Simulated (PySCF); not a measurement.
Gas-phase reaction: WF₆ + 3 Cl₂ + N₂ = WCl₆ + 2 NF₃

Energies from PySCF, thermal terms from the rigid-rotor harmonic-oscillator model, ideal gas at 1 bar. † marks an energy on the PBE0/def2-TZVP geometry and frequencies; other levels use their own. CCSD(T) freezes the core. All species are closed-shell singlets. W: scalar-relativistic def2 core potential, no spin-orbit coupling. CCSD(T) isn't extrapolated to the basis-set limit. Warning, large T1 diagnostic: WCl₆, WF₆ (CCSD(T)/def2-SVP†).

CCSD(T)/def2-SVP† gives ΔH°(298 K) = 959 kJ.

Task: What do PBE0/def2-TZVP, ωB97M-V/def2-TZVP†, PBE/def2-SVP give?

Result: PBE0/def2-TZVP: 889 kJ; ωB97M-V/def2-TZVP†: 964 kJ; PBE/def2-SVP: 792 kJ. For scale, ΔH°(298 K) is 959 kJ at this level, 964 kJ at ωB97M-V/def2-TZVP†, and runs from 733 to 1173 kJ over the 17 levels computed.
